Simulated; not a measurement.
composition GaSi15, cell Ga4Si60, brought to this temperature after a much hotter stage, at a temperature that wasn't checked against the liquidus, so perhaps supercooled [in the run: it was liquid; mean temperature 1701 K (target 1800 K); density 2.65 g/cm³; one k-point, which a denser mesh shifts by 0.1 GPa in pressure and 0.10 eV/Å in forces]. The solute's share, one atom in sixteen, is far above doping levels in devices. Bonds are counted up to Ga-Ga 3.42 Å, Ga-Si 3.58 Å, Si-Si 3.18 Å.

What distribution of Ga-Si-Si angles does PBE give?

mean 99°, standard deviation 33°.
(angle (°), p (1/°)): (1.5, 0.0000); (4.5, 0.0000); (7.5, 0.0000); (10.5, 0.0000); (13.5, 0.0000); (16.5, 0.0000); (19.5, 0.0000); (22.5, 0.0000); (25.5, 0.0000); (28.5, 0.0000); (31.5, 0.0000); (34.5, 0.0000); (37.5, 0.0001); (40.5, 0.0008); (43.5, 0.0022); (46.5, 0.0052); (49.5, 0.0070); (52.5, 0.0087); (55.5, 0.0095); (58.5, 0.0098); (61.5, 0.0106); (64.5, 0.0109); (67.5, 0.0104); (70.5, 0.0101); (73.5, 0.0106); (76.5, 0.0101); (79.5, 0.0099); (82.5, 0.0099); (85.5, 0.0100); (88.5, 0.0099); (91.5, 0.0098); (94.5, 0.0095); (97.5, 0.0091); (100.5, 0.0099); (103.5, 0.0100); (106.5, 0.0087); (109.5, 0.0093); (112.5, 0.0092); (115.5, 0.0087); (118.5, 0.0087); (121.5, 0.0078); (124.5, 0.0081); (127.5, 0.0072); (130.5, 0.0071); (133.5, 0.0067); (136.5, 0.0066); (139.5, 0.0068); (142.5, 0.0064); (145.5, 0.0058); (148.5, 0.0056); (151.5, 0.0048); (154.5, 0.0045); (157.5, 0.0038); (160.5, 0.0034); (163.5, 0.0028); (166.5, 0.0026); (169.5, 0.0020); (172.5, 0.0012); (175.5, 0.0009); (178.5, 0.0002)
